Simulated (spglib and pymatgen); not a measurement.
# Rb₂NbAgSe₄: a form to analyse

Here is the system:

```
CELL_PARAMETERS angstrom
      0.00000     7.18356    12.46771
      3.07776     0.00000    12.46771
      3.07776     7.18356     0.00000
ATOMIC_POSITIONS crystal
  Rb 0.31955 0.31955 0.68045
  Rb 0.68045 0.68045 0.31955
  Rb 0.93045 0.93045 0.56955
  Rb 0.56955 0.56955 0.93045
  Nb 0.75000 0.75000 0.75000
  Nb 0.50000 0.50000 0.50000
  Ag 0.25000 0.25000 0.25000
  Ag 0.00000 0.00000 0.00000
  Se 0.37231 0.01321 0.92539
  Se 0.01321 0.37231 0.68909
  Se 0.68909 0.92539 0.01321
  Se 0.92539 0.68909 0.37231
  Se 0.87769 0.23679 0.32461
  Se 0.23679 0.87769 0.56091
  Se 0.56091 0.32461 0.23679
  Se 0.32461 0.56091 0.87769
```

Task: Reduce this cell to its standard setting and name the space group.

Result: Orthorhombic, point group mmm, Pearson symbol oF64; the primitive cell holds 16 atoms. Sites, in one of the equivalent choices of origin:

Space group Fddd, origin choice 1 (No. 70); a = 6.1555 Å, b = 14.3671 Å, c = 24.9354 Å, α = β = γ = 90.00°

```tsv
atom	site	symmetry	x	y	z
Rb	16g	..2	0.0000	0.0000	0.3196
Nb	8b	222	0.5000	0.5000	0.5000
Ag	8a	222	0.0000	0.0000	0.0000
Se	32h	1	0.2807	0.1012	0.0572
```

The structure is the DFT-relaxed one (GGA, GGA+U or r2SCAN) of Materials Project entry mp-9764. Analysis: spglib and pymatgen, 0.01 Å.
